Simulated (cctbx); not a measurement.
**A disordered crystal of nominal Zn4CdRu**

Cell a = 3.8780 Å, b = 14.4560 Å, c = 6.3880 Å, α = 90.00°, β = 90.00°, γ = 90.00°; space group Cmcm (no. 63); nominal formula Zn4CdRu.

Simulated single-crystal data (cctbx): synchrotron X-rays, λ = 0.7749 Å, to d = 0.65 Å, 95 % of the full sphere, strongest reflection 40000 counts, noise from counting, a 4 % proportional error and a noise floor of 4 counts (s.d.); no absorption, and some extinction, which the refinements don't model.

With every site full:

```text
Rint 0.034, 410 unique reflections to 0.65 A
cycle     R1     wR2    GooF  max shift (A)
   1  0.1288  0.3138  11.935   0.00150
   2  0.0243  0.0686   2.611   0.00002
final R1 0.0243 wR2 0.0686 GooF 2.611  parameters 22  data/parameter 18.6
atom        x        y        z      Ueq    occ   su(xyz)  su(Uiso or U11)
Cd1    0.50000  0.62401  0.25000   0.0099  1.000  0.00004  0.0003
Ru1    0.00000  0.77658  0.25000   0.0127  1.000  0.00005  0.0003
Zn1    0.50000  0.56931  0.75000   0.0254  1.000  0.00011  0.0006
Zn2    0.50000  0.00000  0.50000   0.0148  1.000  0.00000  0.0005
Zn3    0.50000  0.81692  0.45756   0.0137  1.000  0.00013  0.0003
difference map: max 0.83 min -3.68 rms 0.38
Q1    0.0000  0.1485  0.5823    8    0.84  1.52 A from Ru1
Q2    0.0000  0.3022  0.2500    4    0.83  1.34 A from Zn3
Q3    0.0000  0.1180  0.6463    8    0.82  0.97 A from Zn1
Q4    0.0000  0.3973  0.1451    8    0.76  1.33 A from Zn3
Q5    0.1110  0.0073  0.7500    8    0.67  0.99 A from Zn1
Q6    0.0000  0.3535  0.2500    4    0.65  1.43 A from Zn3
```

With the occupancies of the suspect sites free, each still typed as its main element:

```text
Rint 0.034, 410 unique reflections to 0.65 A
cycle     R1     wR2    GooF  max shift (A)
   1  0.1011  0.2874  10.946   0.00016
  17  0.0105  0.0249   0.947   0.00000
final R1 0.0105 wR2 0.0248 GooF 0.946  parameters 23  data/parameter 17.8
atom        x        y        z      Ueq    occ   su(xyz)  su(Uiso or U11)
Cd1    0.50000  0.62402  0.25000   0.0101  1.000  0.00002  0.0001
Ru1    0.00000  0.77660  0.25000   0.0130  1.000  0.00002  0.0001
Zn1    0.50000  0.56928  0.75000   0.0192  0.853  0.00004  0.0002
Zn2    0.50000  0.00000  0.50000   0.0153  1.000  0.00000  0.0002
Zn3    0.50000  0.81690  0.45764   0.0140  1.000  0.00004  0.0001
su of occupancy Zn1: 0.003
difference map: max 0.57 min -0.83 rms 0.15
Q1    0.0000  0.3040  0.2500    4    0.60  1.34 A from Zn3
Q2    0.0000  0.2787  0.6531    8    0.57  1.01 A from Ru1
Q3    0.0000  0.1142  0.6750    8    0.56  0.81 A from Zn1
Q4    0.1278  0.9973  0.2500    8    0.53  1.08 A from Zn1
Q5    0.1952  0.1305  0.7500    8    0.53  1.16 A from Zn1
Q6    0.0000  0.4100  0.6276    8    0.52  1.54 A from Zn2
```

**Question.** What is the disorder?

X-rays count electrons. Zn1 refines to 0.853(0.003), or 25.6 electrons; the site truly holds 0.85 Zn, 25.5 electrons, which is 0.850 of Zn. A value under 1 can't tell vacancies from a lighter guest, and one over 1 needs a heavier guest; chemistry or a second radiation must settle which. Occupancy correlates with U and the scale, so the match is approximate.

Freeing them takes R1 from 0.0243 to 0.0105 and GooF from 2.61 to 0.95.

This is a model crystal, built by substitution and not relaxed, with assumed displacement parameters.

Wall times of the underlying runs (cctbx, Zn4CdRu), all on 1 thread of Intel Xeon at 2.60GHz (Ice Lake), shared host:

| run | wall time |
| --- | --- |
| refinement (altered settings) | 0.38 s |
| refinement | 0.82 s |

[Middle refinement cycles are left out of these outputs.]

[Logs are printed without paths, hosts, clocks, repeated set-up lines and the standing remarks that a program may print on its own settings, such as how far it seeks lower states.]
